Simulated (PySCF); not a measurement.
A small calculation by hand: oscillator strength and radiative lifetime

C₂Br₂ClF, SMILES BrC(=C(F)Cl)Br.

Geometry optimised at PBE-D3(BJ)/def2-SVP. The structure was generated by enumeration, and PubChem lists no compound with its InChIKey, so it may never have been made.

TDA-PBE0/def2-SVPD (PySCF) puts the first singlet state with f over 0.02 at 5.92 eV (vertical), with the transition dipole (0.229, -0.314, 0.000) in atomic units.

**Question.** Find the oscillator strength, the wavelength and the radiative lifetime that this transition would have in vacuum if emission retraced absorption.

**Answer.** 
|μ|² = 0.1510 au, so |μ| = 0.99 D. ΔE = 5.92/27.211 = 0.2176 hartree. f = (2/3) ΔE |μ|² = 0.022 (the program prints 0.022).
λ = 1239.84/5.92 = 209 nm; ν = 47748 cm⁻¹.
Einstein's coefficient A = 0.6670 ν² f s⁻¹ (ν in cm⁻¹) = 3.3e7 s⁻¹, so τ = 1/A = 30 ns. This state is S3; the lower singlets have f = 0.000, 0.000. The figure is the radiative limit of this one transition; relaxation, internal conversion, crossing to triplets and a medium change what is measured.
